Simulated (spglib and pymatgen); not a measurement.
```cif
data_Er2Mg6
_chemical_formula_sum 'Er2 Mg6'
_space_group_name_H-M_alt 'P63/mmc'
_space_group_IT_number 194
_space_group_name_Hall '-P 6c 2c'
_cell_length_a 6.61334
_cell_length_b 6.61334
_cell_length_c 5.14712
_cell_angle_alpha 90.000
_cell_angle_beta 90.000
_cell_angle_gamma 120.000
loop_
_atom_site_label
_atom_site_type_symbol
_atom_site_symmetry_multiplicity
_atom_site_Wyckoff_symbol
_atom_site_fract_x
_atom_site_fract_y
_atom_site_fract_z
_atom_site_occupancy
Er1 Er 2 d 0.66667 0.33333 0.25000 1
Mg1 Mg 6 h 0.16378 0.32757 0.25000 1
```

**Question.** List the strongest reflections for Co Kα radiation (λ = 1.79026 Å).

**Answer.** Simulated powder pattern, Co Kα, λ = 1.79026 Å (kinematic, ideal powder, no thermal factors, no anomalous dispersion; the 30 strongest lines at most, above 1 %, up to 2θ = 90°):

```tsv
2θ (°)	I/Imax (%)	hkl
17.98	39	(1 0 -1 0)
27.04	100	(1 0 -1 1)
31.41	46	(1 1 -2 0)
36.43	24	(2 0 -2 0)
40.71	24	(0002)
41.92	98	(2 0 -2 1)
44.83	8.8	(1 0 -1 2)
48.85	7.9	(2 1 -3 0)
52.30	24	(1 1 -2 2)
53.31	33	(2 1 -3 1)
55.76	14	(2 0 -2 2)
55.92	9.9	(3 0 -3 0)
65.41	6.9	(2 1 -3 2)
65.56	18	(2 2 -4 0)
66.00	9.4	(1 0 -1 3)
68.60	2.7	(3 1 -4 0)
71.44	9.9	(3 0 -3 2)
72.28	15	(3 1 -4 1)
74.92	18	(2 0 -2 3)
77.39	2.8	(4 0 -4 0)
80.11	21	(2 2 -4 2)
80.92	15	(4 0 -4 1)
82.94	3.3	(3 1 -4 2)
83.48	9.9	(2 1 -3 3)
85.88	1.3	(3 2 -5 0)
88.16	2.8	(0004)
89.35	9.5	(3 2 -5 1)
```

Structure: Materials Project mp-1184313, relaxed with DFT. Analysis: spglib and pymatgen, 0.01 Å.
